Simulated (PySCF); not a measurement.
Gas-phase reaction: 3 H3SiPH2 ⇌ 3 PH + c-Si3H6 + 6 H

Method: PySCF energies plus ideal-gas RRHO corrections (1 bar). † marks an energy on the PBE0/def2-TZVP geometry and frequencies; other levels use their own. 6-31G* has spherical d functions here. Open shells (unrestricted): PH (multiplicity 3), H (multiplicity 2); the rest are closed-shell singlets. c-Si3H6: computed as isolated molecules; such fragments, hydroxides, amides, oligomers or adducts are transient or little studied in the gas. The harmonic model lacks anharmonicity and excited electronic states, which grow with temperature; levels with a mode under 35 cm⁻¹ are left out. Internal rotation in H3SiPH2 is treated as a harmonic vibration of one conformer, which makes the entropy rough.

ΔH° and ΔS° at 298 K: HF/6-31G* 1542 kJ, 742 J/K; PBE/def2-TZVP† 2112 kJ, 745 J/K; PBE0/def2-SVP† 2083 kJ, 745 J/K.

### Question
With the heat capacities included, give log10 K (1 bar) at 500, 600, 1000, 1600, 1800 K from HF/6-31G*, PBE/def2-TZVP†, PBE0/def2-SVP†.

### Answer
```
T (K)  HF/6-31G*  PBE/def2-TZVP†  PBE0/def2-SVP†
-----  ---------  --------------  --------------
500       -121.7          -181.2          -178.2
600        -94.5          -144.0          -141.5
1000       -39.7           -69.5           -68.0
1600        -8.7           -27.4           -26.5
1800        -2.9           -19.6           -18.8
```
